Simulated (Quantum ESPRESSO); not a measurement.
# Monolayer T-ZrS2: surface electronic structure

How far below the vacuum do the levels of monolayer T-ZrS2 lie, and where along the normal do they sit?

Method: DFT, PBEsol, plane waves, ultrasoft GBRV pseudopotentials, scalar-relativistic, in Quantum ESPRESSO 7.5.

## Step 1: Set-up

The cell holds 3 atoms: 2 S and 1 Zr. Its edges and angles: a = 3.630 Å, b = 3.630 Å, c = 17.916 Å, α = 90.0°, β = 90.0°, γ = 120.0°. It derives from ZrS2. How the cell was made: sheets cut from a layered crystal; 1 sheet; biaxial strain (%): 0. Regions: L1, 1 atom (1 S); L2, 1 atom (1 Zr); L3, 1 atom (1 S). Vacuum lies along c.

## Step 2: Relaxing the atoms

The cut or typed positions aren't at rest, and spectra shift with geometry, so the relaxation comes first. A dispersion term is on.

Input file relax.in:

```
&control
  calculation = 'relax'
  prefix = 'pes'
  outdir = './tmp'
  pseudo_dir = './pp'
  tprnfor = .true.
  nstep = 45
  forc_conv_thr = 0.00117
/
&system
  ibrav = 0
  nat = 3
  ntyp = 2
  ecutwfc = 40.0
  ecutrho = 200.0
  occupations = 'smearing'
  nbnd = 20
  smearing = 'fd'
  degauss = 0.00147
  vdw_corr = 'dft-d3'
  dftd3_version = 4
/
&electrons
  conv_thr = 1.8e-08
  mixing_beta = 0.3
  electron_maxstep = 120
  mixing_mode = 'local-TF'
/
&ions
/
ATOMIC_SPECIES
S 32.0600 s_pbesol_v1.4.uspp.F.UPF
Zr 91.2240 zr_pbesol_v1.uspp.F.UPF
CELL_PARAMETERS angstrom
 3.629999041 0.000000000 0.000000000
 -1.814999520 3.143671385 0.000000000
 0.000000000 0.000000000 17.915640000
ATOMIC_POSITIONS crystal
S 0.333333333 0.666666667 0.581371360
Zr 0.000000000 0.000000000 0.500000000
S 0.666666667 0.333333333 0.418628640
K_POINTS automatic
6 6 1 0 0 0
```

Command:

```
> OMP_NUM_THREADS=1 mpirun -n 4 pw.x -nk 4 -in relax.in > relax.out
```

What it wrote:

```text
Program PWSCF v.7.5 starts

     This program is part of the open-source Quantum ESPRESSO suite
     for quantum simulation of materials; please cite
         "P. Giannozzi et al., J. Phys.:Condens. Matter 21 395502 (2009);
         "P. Giannozzi et al., J. Phys.:Condens. Matter 29 465901 (2017);
         "P. Giannozzi et al., J. Chem. Phys. 152 154105 (2020);
          URL
     in publications or presentations arising from this work. More details at

     Parallel version (MPI & OpenMP), running on       4 processor cores
     Number of MPI processes:                 4
     Threads/MPI process:                     1

     MPI processes distributed on     1 nodes
     174051 MiB available memory on the printing compute node when the environment starts

     Current dimensions of program PWSCF are:
     Max number of different atomic species (ntypx) = 10
     Max number of k-points (npk) =  40000
     Max angular momentum in pseudopotentials (lmaxx) =  4
     Message from routine setup:
     using ibrav=0 with symmetry is DISCOURAGED, use correct ibrav instead

     K-points division:     npool     =       4
     Subspace diagonalization in iterative solution of the eigenvalue problem:
     a serial algorithm will be used

     G-vector sticks info
     --------------------
     sticks:   dense  smooth     PW     G-vecs:    dense   smooth      PW
     Sum         649     511    151                65961    47111    7749

     Using Slab Decomposition

     bravais-lattice index     =            0
     lattice parameter (alat)  =       6.8597  a.u.
     unit-cell volume          =    1379.6616 (a.u.)^3
     number of atoms/cell      =            3
     number of atomic types    =            2
     number of electrons       =        24.00
     number of Kohn-Sham states=           20
     kinetic-energy cutoff     =      40.0000  Ry
     charge density cutoff     =     200.0000  Ry
     scf convergence threshold =      1.8E-08
     mixing beta               =       0.3000
     number of iterations used =            8  local-TF  mixing
     energy convergence thresh.=      1.0E-04
     force convergence thresh. =      1.2E-03
     Exchange-correlation= SLA  PW   PSX  PSC
                           (   1   4  10   8   0   0   0)
     nstep                     =           45

     celldm(1)=   6.859704  celldm(2)=   0.000000  celldm(3)=   0.000000
     celldm(4)=   0.000000  celldm(5)=   0.000000  celldm(6)=   0.000000

     crystal axes: (cart. coord. in units of alat)
               a(1) = (   1.000000   0.000000   0.000000 )
               a(2) = (  -0.500000   0.866025   0.000000 )
               a(3) = (   0.000000   0.000000   4.935439 )

     reciprocal axes: (cart. coord. in units 2 pi/alat)
               b(1) = (  1.000000  0.577350 -0.000000 )
               b(2) = (  0.000000  1.154701  0.000000 )
               b(3) = (  0.000000 -0.000000  0.202616 )

     PseudoPot. # 1 for S  read from file:
     ./pp/s_pbesol_v1.4.uspp.F.UPF
     Pseudo is Ultrasoft + core correction, Zval =  6.0
     Generated by new atomic code, or converted to UPF format
     Using radial grid of  907 points,  6 beta functions with:
                l(1) =   0
                l(2) =   0
                l(3) =   1
                l(4) =   1
                l(5) =   2
                l(6) =   2
     Q(r) pseudized with  8 coefficients,  rinner =    1.300   1.300   1.300
                                                       1.300   1.300

     PseudoPot. # 2 for Zr read from file:
     ./pp/zr_pbesol_v1.uspp.F.UPF
     Pseudo is Ultrasoft + core correction, Zval = 12.0
     Generated by new atomic code, or converted to UPF format
     Using radial grid of  887 points,  6 beta functions with:
                l(1) =   0
                l(2) =   0
                l(3) =   1
                l(4) =   1
                l(5) =   2
                l(6) =   2
     Q(r) pseudized with  6 coefficients,  rinner =    1.200   1.200   1.200
                                                       1.200   1.200

     atomic species   valence    mass     pseudopotential
     S                 6.00    32.06000     S ( 1.00)
     Zr               12.00    91.22400     Zr( 1.00)

     12 Sym. Ops., with inversion, found

   Cartesian axes

     site n.     atom                  positions (alat units)
         1        S      tau(   1) = (  -0.0000000   0.5773503   2.8693231  )
         2        Zr     tau(   2) = (   0.0000000   0.0000000   2.4677197  )
         3        S      tau(   3) = (   0.5000000   0.2886751   2.0661163  )

     --------------------------------------------
     DFT-D3 Dispersion Correction (3-body terms):
     --------------------------------------------
       Reference C6 values for interpolation:

         atom   Coordination number   C6
         S          0.000           268.01
         S          0.995           261.99
         S          1.990           251.62
         Zr         0.000          3645.44
         Zr         1.935          1137.36
         Zr         3.911           917.38

       Values used:

         atom   Coordination number  R0_AB[au]  C6      C8
         S          3.167            3.128    251.62  12327.26
         Zr         9.505            3.836    917.38 152111.45
         S          3.167            3.128    251.62  12327.26

         Molecular C6 ( Ry / a.u.^6 ) =      3828.54

     number of k points=     7  Fermi-Dirac smearing, width (Ry)=  0.0015
                       cart. coord. in units 2pi/alat
        k(    1) = (   0.0000000   0.0000000   0.0000000), wk =   0.0555556
        k(    2) = (   0.0000000   0.1924501   0.0000000), wk =   0.3333333
        k(    3) = (   0.0000000   0.3849002   0.0000000), wk =   0.3333333
        k(    4) = (   0.0000000  -0.5773503   0.0000000), wk =   0.1666667
        k(    5) = (   0.1666667   0.2886751   0.0000000), wk =   0.3333333
        k(    6) = (   0.1666667   0.4811252   0.0000000), wk =   0.6666667
        k(    7) = (   0.3333333   0.5773503   0.0000000), wk =   0.1111111

     Dense  grid:    65961 G-vectors     FFT dimensions: (  32,  32, 160)

     Smooth grid:    47111 G-vectors     FFT dimensions: (  27,  27, 144)

     Estimated max dynamical RAM per process >     101.39 MB

     Estimated total dynamical RAM >     357.24 MB

     Initial potential from superposition of free atoms

     starting charge      23.9980, renormalised to      24.0000

     negative rho (up, down):  6.071E-02 0.000E+00
     Starting wfcs are   21 randomized atomic wfcs

     total cpu time spent up to now is        2.3 secs

[...]
atom    3 type  1   force =     0.00000000   -0.00000000    0.00310542

     Total force =     0.004392     Total SCF correction =     0.000004
     Energy error            =      5.3E-05 Ry
     Gradient error          =      3.1E-03 Ry/Bohr

     number of scf cycles    =   3
     number of bfgs steps    =   2

     energy             old  =    -147.5399385521 Ry
     energy             new  =    -147.5399914050 Ry

     CASE: energy            _new < energy            _old

     new trust radius        =       0.0101586594 bohr
     new conv_thr            =       0.0000000002 Ry

ATOMIC_POSITIONS (crystal)
S                0.3333333330        0.6666666670        0.5806894100
Zr              -0.0000000000        0.0000000000        0.5000000000
S                0.6666666670        0.3333333330        0.4193105900

     XML data file
     NEW-OLD atomic charge density approx. for the potential

[...]
per-process dynamical memory:    58.1 Mb

     Self-consistent Calculation

[...]
Threshold (ethr) on eigenvalues was too large:
     Diagonalizing with lowered threshold

[...]
total energy              =    -147.54003026 Ry
[...]
iteration #  4     ecut=    40.00 Ry     beta= 0.30
     Davidson diagonalization with overlap
     ethr =  1.91E-09,  avg # of iterations =  2.1

[...]
total cpu time spent up to now is       31.9 secs

     total energy              =    -147.54003028 Ry
     estimated scf accuracy    <       0.00000016 Ry

     iteration #  5     ecut=    40.00 Ry     beta= 0.30
     Davidson diagonalization with overlap
     ethr =  6.85E-10,  avg # of iterations =  2.3

     negative rho (up, down):  6.304E-02 0.000E+00

     total cpu time spent up to now is       32.7 secs

     total energy              =    -147.54003031 Ry
     estimated scf accuracy    <       0.00000004 Ry

     iteration #  6     ecut=    40.00 Ry     beta= 0.30
     Davidson diagonalization with overlap
     ethr =  1.52E-10,  avg # of iterations =  2.0

     negative rho (up, down):  6.304E-02 0.000E+00

     total cpu time spent up to now is       33.5 secs

     total energy              =    -147.54003029 Ry
     estimated scf accuracy    <       0.00000003 Ry

     iteration #  7     ecut=    40.00 Ry     beta= 0.30
     Davidson diagonalization with overlap
     ethr =  1.22E-10,  avg # of iterations =  2.0

     negative rho (up, down):  6.305E-02 0.000E+00

     total cpu time spent up to now is       34.3 secs

     total energy              =    -147.54003029 Ry
     estimated scf accuracy    <       0.00000002 Ry

     iteration #  8     ecut=    40.00 Ry     beta= 0.30
     Davidson diagonalization with overlap
     ethr =  7.80E-11,  avg # of iterations =  2.0

     negative rho (up, down):  6.306E-02 0.000E+00

     total cpu time spent up to now is       35.0 secs

     total energy              =    -147.54003027 Ry
     estimated scf accuracy    <       0.00000002 Ry

     iteration #  9     ecut=    40.00 Ry     beta= 0.30
     Davidson diagonalization with overlap
     ethr =  7.27E-11,  avg # of iterations =  2.0

     negative rho (up, down):  6.306E-02 0.000E+00

     total cpu time spent up to now is       35.8 secs

     total energy              =    -147.54003027 Ry
     estimated scf accuracy    <          1.3E-09 Ry

     iteration # 10     ecut=    40.00 Ry     beta= 0.30
     Davidson diagonalization with overlap
     ethr =  5.33E-12,  avg # of iterations =  2.0

     negative rho (up, down):  6.306E-02 0.000E+00

     total cpu time spent up to now is       36.6 secs

     total energy              =    -147.54003027 Ry
     estimated scf accuracy    <          2.3E-10 Ry

     iteration # 11     ecut=    40.00 Ry     beta= 0.30
     Davidson diagonalization with overlap
     ethr =  9.63E-13,  avg # of iterations =  2.3

     negative rho (up, down):  6.306E-02 0.000E+00

     total cpu time spent up to now is       37.1 secs

     End of self-consistent calculation

          k = 0.0000 0.0000 0.0000 (  5805 PWs)   bands (ev):

[...]
3.3739   3.5939   4.0429   4.3175

          k = 0.0000 0.1925 0.0000 (  5870 PWs)   bands (ev):

[...]
3.2551   4.2524   4.6654   5.0872

          k = 0.0000 0.3849 0.0000 (  5910 PWs)   bands (ev):

[...]
3.4993   4.9321   5.6182   5.9027

          k = 0.0000-0.5774 0.0000 (  5918 PWs)   bands (ev):

   -50.6331 -28.9028 -28.7079 -28.6677 -13.5870 -13.0029  -6.3644  -4.7872
    -4.4302  -4.3031  -3.1587  -2.8912  -0.9055   1.5068   1.8353   3.7784
     4.2884   4.6159   5.2491   6.5354

          k = 0.1667 0.2887 0.0000 (  5893 PWs)   bands (ev):

   -50.6416 -28.7776 -28.7348 -28.6579 -13.7270 -13.3398  -5.3078  -5.0660
    -4.7259  -3.9609  -3.5454  -2.4652   0.1051   0.3930   1.6327   2.6714
     3.2142   5.1387   5.5163   6.0615

          k = 0.1667 0.4811 0.0000 (  5901 PWs)   bands (ev):

   -50.6331 -28.8636 -28.7124 -28.7042 -13.4512 -13.1551  -5.8913  -5.1667
    -4.3458  -4.0718  -3.8164  -3.1087  -0.1058   1.1257   1.6564   3.0390
     4.2834   5.5263   6.0179   6.5549

          k = 0.3333 0.5774 0.0000 (  5889 PWs)   bands (ev):

   -50.6303 -28.8088 -28.8088 -28.7003 -13.2254 -13.2254  -5.3146  -5.3146
    -5.1550  -3.8321  -3.8321  -3.5695   0.4379   1.2341   1.2341   3.4666
     3.4666   6.6757   7.1578   7.1579

     the Fermi energy is    -1.5106 ev

!    total energy              =    -147.54003027 Ry
     estimated scf accuracy    <          1.9E-11 Ry
     smearing contrib. (-TS)   =      -0.00000000 Ry
     internal energy E=F+TS    =    -147.54003027 Ry

     The total energy is F=E-TS. E is the sum of the following terms:
     one-electron contribution =    -626.40172525 Ry
     hartree contribution      =     313.58698099 Ry
     xc contribution           =     -34.39593014 Ry
     ewald contribution        =     199.71407816 Ry
     DFT-D3 Dispersion         =      -0.04343404 Ry

     convergence has been achieved in  11 iterations

     negative rho (up, down):  6.306E-02 0.000E+00

     Forces acting on atoms (cartesian axes, Ry/au):

     atom    1 type  1   force =    -0.00000000    0.00000000   -0.00071415
     atom    2 type  2   force =    -0.00000000    0.00000000    0.00000000
     atom    3 type  1   force =     0.00000000    0.00000000    0.00071415

     Total force =     0.001010     Total SCF correction =     0.000005
     Energy error            =      3.9E-05 Ry
     Gradient error          =      7.1E-04 Ry/Bohr

     bfgs converged in   4 scf cycles and   3 bfgs steps
     (criteria: energy <  1.0E-04 Ry, force <  1.2E-03 Ry/Bohr)

     End of BFGS Geometry Optimization

     Final energy             =    -147.5400302672 Ry

     File ./tmp/pes.bfgs deleted, as requested
Begin final coordinates

ATOMIC_POSITIONS (crystal)
S                0.3333333330        0.6666666670        0.5806894100
Zr              -0.0000000000        0.0000000000        0.5000000000
S                0.6666666670        0.3333333330        0.4193105900
End final coordinates

     XML data file, charge density, pseudopotentials, collected wavefunctions

     Called by init_run:

     Called by electrons:

     Called by c_bands:

     Called by *egterg:

     Called by h_psi:
                                        0.00s GPU  (     388 calls)

     General routines

     Parallel routines

=------------------------------------------------------------------------------=
   JOB DONE.
=------------------------------------------------------------------------------=
Note: The following floating-point exceptions are signalling: IEEE_UNDERFLOW_FLAG IEEE_DENORMAL
Note: The following floating-point exceptions are signalling: IEEE_UNDERFLOW_FLAG IEEE_DENORMAL
Note: The following floating-point exceptions are signalling: IEEE_UNDERFLOW_FLAG IEEE_DENORMAL
Note: The following floating-point exceptions are signalling: IEEE_UNDERFLOW_FLAG IEEE_DENORMAL
```

Wall time 38 s (4 MPI ranks of Intel Xeon at 2.60GHz (Ice Lake), shared host); 2.5 min of CPU time.

Step by step:

| step | energy less that of the first step (eV) | largest force (eV/Å) |
| --- | --- | --- |
| 1 | 0.0000 | 0.1583 |
| 2 | -0.0009 | 0.1208 |
| 3 | -0.0016 | 0.0798 |
| 4 | -0.0022 | 0.0184 |

The atoms that moved most (Å):

| atom | dx | dy | dz | length |
| --- | --- | --- | --- | --- |
| S1 | 0.000 | 0.000 | -0.012 | 0.012 |
| S3 | 0.000 | 0.000 | 0.012 | 0.012 |

Final coordinates:

```xyz
3
Lattice="3.6300 0.0000 0.0000 -1.8150 3.1437 0.0000 0.0000 0.0000 17.9156" Properties=species:S:1:pos:R:3
S     0.0000    2.0958   10.4034
Zr    0.0000    0.0000    8.9578
S     1.8150    1.0479    7.5122
```

A gap read on the k-mesh alone can miss the band edges.

Numbers from this step:

| Item | Value |
| --- | --- |
| free energy | -2007.3844 eV |
| Fermi energy | -1.511 eV |
| gap on the k-mesh | 1.035 eV |

The relaxation ends 0.7 meV an atom lower, with a largest force of 0.018 eV/Å.

[end of part 1 of 3]

[Logs are printed without paths, hosts, clocks, repeated set-up lines and the standing remarks that a program may print on its own settings, such as how far it seeks lower states.]

[Hosts, paths, dates, database ids (printed as entryN), source tags and the programs' standing remarks are cut or masked in the printed files.]

[Maps of the electrostatic potential energy from the unnamed code leave out the sawtooth potential of an applied field or a dipole correction, so their vacuum need not be flat; work functions include it.]
